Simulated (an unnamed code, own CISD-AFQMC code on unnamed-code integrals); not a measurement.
HFSi, SMILES `F[SiH]` (lower singlet) (charge 0, multiplicity 1). This singlet lies 1.66 eV below the relaxed triplet at the level composite: frozen-core CCSD(T) with HF/cc-pV5Z and the correlation energy extrapolated as X^-3 from cc-pVQZ and cc-pV5Z, plus phaseless AFQMC minus CCSD(T) in cc-pVTZ // PBE0-D3(BJ)/def2-TZVP (unnamed code).

Z-matrix (Å, degrees):
```
Si
F 1 1.6123
H 1 1.5407 2 96.35
```
Charge 0, multiplicity 1.

Frozen-core correlation energies in cc-pVTZ at a geometry from PBE0-D3(BJ)/def2-TZVP, on an HF energy of -389.00488 Ha (<S^2> = 0.00, restricted and unstable towards unrestricted orbitals). Wave-function levels are from the unnamed code, the walk from an own CISD-AFQMC code on the unnamed code integrals (time step 0.005/Ha, trial state from CCSD amplitudes, largest double 0.09).

```json
[
 {"level": "MP2", "correlation energy (mHa)": "-354.1"},
 {"level": "CCSD", "correlation energy (mHa)": "-371.8"},
 {"level": "CCSD(T)", "correlation energy (mHa)": "-383.1"}
]
```

### Question
What correlation energy does phaseless AFQMC give, and where does it lie among these levels?

### Answer
-383.3 ± 0.3 mHa (one standard error). AFQMC minus each level: MP2 -29.2 mHa, CCSD -11.5 mHa, CCSD(T) -0.2 mHa.
